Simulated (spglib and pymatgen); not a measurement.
Space group Cc (No. 9); a = 15.3056 Å, b = 8.9276 Å, c = 8.4297 Å, α = 90.00°, β = 117.79°, γ = 90.00°

```json
[
 {"atom": "Ba", "site": "4a", "symmetry": "1", "x": "0.2408", "y": "0.3780", "z": "0.4750"},
 {"atom": "Li", "site": "4a", "symmetry": "1", "x": "0.3987", "y": "0.1024", "z": "0.9311"},
 {"atom": "B", "site": "4a", "symmetry": "1", "x": "0.2005", "y": "0.0433", "z": "0.0469"},
 {"atom": "B", "site": "4a", "symmetry": "1", "x": "0.4818", "y": "0.4977", "z": "0.4494"},
 {"atom": "B", "site": "4a", "symmetry": "1", "x": "0.0706", "y": "0.3155", "z": "0.0230"},
 {"atom": "S", "site": "4a", "symmetry": "1", "x": "0.0712", "y": "0.5079", "z": "0.0804"},
 {"atom": "S", "site": "4a", "symmetry": "1", "x": "0.4583", "y": "0.2965", "z": "0.4399"},
 {"atom": "S", "site": "4a", "symmetry": "1", "x": "0.1001", "y": "0.0867", "z": "0.5058"},
 {"atom": "S", "site": "4a", "symmetry": "1", "x": "0.1920", "y": "0.2473", "z": "0.0614"},
 {"atom": "S", "site": "4a", "symmetry": "1", "x": "0.3153", "y": "0.0368", "z": "0.5853"},
 {"atom": "S", "site": "4a", "symmetry": "1", "x": "0.3780", "y": "0.6155", "z": "0.4052"}
]
```

### Question
Generate every atomic position in the conventional cell.

### Answer
44 atoms, in fractional coordinates:

| atom | x | y | z |
|---|---|---|---|
| Ba | 0.2408 | 0.3780 | 0.4750 |
| Ba | 0.2408 | 0.6220 | 0.9750 |
| Ba | 0.7408 | 0.1220 | 0.9750 |
| Ba | 0.7408 | 0.8780 | 0.4750 |
| Li | 0.3987 | 0.1024 | 0.9311 |
| Li | 0.3987 | 0.8976 | 0.4311 |
| Li | 0.8987 | 0.3976 | 0.4311 |
| Li | 0.8987 | 0.6024 | 0.9311 |
| B | 0.2005 | 0.0433 | 0.0469 |
| B | 0.2005 | 0.9567 | 0.5469 |
| B | 0.7005 | 0.4567 | 0.5469 |
| B | 0.7005 | 0.5433 | 0.0469 |
| B | 0.4818 | 0.4977 | 0.4494 |
| B | 0.4818 | 0.5023 | 0.9494 |
| B | 0.9818 | 0.0023 | 0.9494 |
| B | 0.9818 | 0.9977 | 0.4494 |
| B | 0.0706 | 0.3155 | 0.0230 |
| B | 0.0706 | 0.6845 | 0.5230 |
| B | 0.5706 | 0.1845 | 0.5230 |
| B | 0.5706 | 0.8155 | 0.0230 |
| S | 0.0712 | 0.4921 | 0.5804 |
| S | 0.0712 | 0.5079 | 0.0804 |
| S | 0.5712 | 0.0079 | 0.0804 |
| S | 0.5712 | 0.9921 | 0.5804 |
| S | 0.4583 | 0.2965 | 0.4399 |
| S | 0.4583 | 0.7035 | 0.9399 |
| S | 0.9583 | 0.2035 | 0.9399 |
| S | 0.9583 | 0.7965 | 0.4399 |
| S | 0.1001 | 0.0867 | 0.5058 |
| S | 0.1001 | 0.9133 | 0.0058 |
| S | 0.6001 | 0.4133 | 0.0058 |
| S | 0.6001 | 0.5867 | 0.5058 |
| S | 0.1920 | 0.2473 | 0.0614 |
| S | 0.1920 | 0.7527 | 0.5614 |
| S | 0.6920 | 0.2527 | 0.5614 |
| S | 0.6920 | 0.7473 | 0.0614 |
| S | 0.3153 | 0.0368 | 0.5853 |
| S | 0.3153 | 0.9632 | 0.0853 |
| S | 0.8153 | 0.4632 | 0.0853 |
| S | 0.8153 | 0.5368 | 0.5853 |
| S | 0.3780 | 0.3845 | 0.9052 |
| S | 0.3780 | 0.6155 | 0.4052 |
| S | 0.8780 | 0.1155 | 0.4052 |
| S | 0.8780 | 0.8845 | 0.9052 |

Structure: Materials Project mp-557892, relaxed with DFT. (spglib and pymatgen; tolerance 0.01 Å.)
